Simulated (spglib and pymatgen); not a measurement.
Data:

```xyz
10
Lattice="0.0000 4.2326 4.2326 4.2326 0.0000 4.2326 4.2326 4.2326 0.0000" Properties=species:S:1:pos:R:3 pbc="T T T"
Ba     6.3489     6.3489     6.3489
Sr     2.1163     2.1163     2.1163
Y      4.2326     4.2326     4.2326
Sb     0.0000     0.0000     0.0000
O      2.0056     4.2326     4.2326
O      4.2326     4.2326     6.4596
O      6.4596     4.2326     4.2326
O      4.2326     4.2326     2.0056
O      4.2326     2.0056     4.2326
O      4.2326     6.4596     4.2326
```

**Question.** Find the space group, the conventional cell and the occupied Wyckoff positions.

**Answer.** Cubic, point group -43m, Pearson symbol cF40; the primitive cell holds 10 atoms. Sites, in one of the equivalent choices of origin:

Space group F-43m (No. 216); a = b = c = 8.4652 Å, α = β = γ = 90.00°

```csv
atom,site,symmetry,x,y,z
Ba,4c,-43m,0.2500,0.2500,0.2500
Sr,4d,-43m,0.7500,0.7500,0.7500
Y,4b,-43m,0.5000,0.5000,0.5000
Sb,4a,-43m,0.0000,0.0000,0.0000
O,24f,2.mm,0.0000,0.0000,0.2369
```

The structure is the DFT-relaxed one (GGA, GGA+U or r2SCAN) of Materials Project entry mp-1521751. By spglib and pymatgen, symprec 0.01 Å.
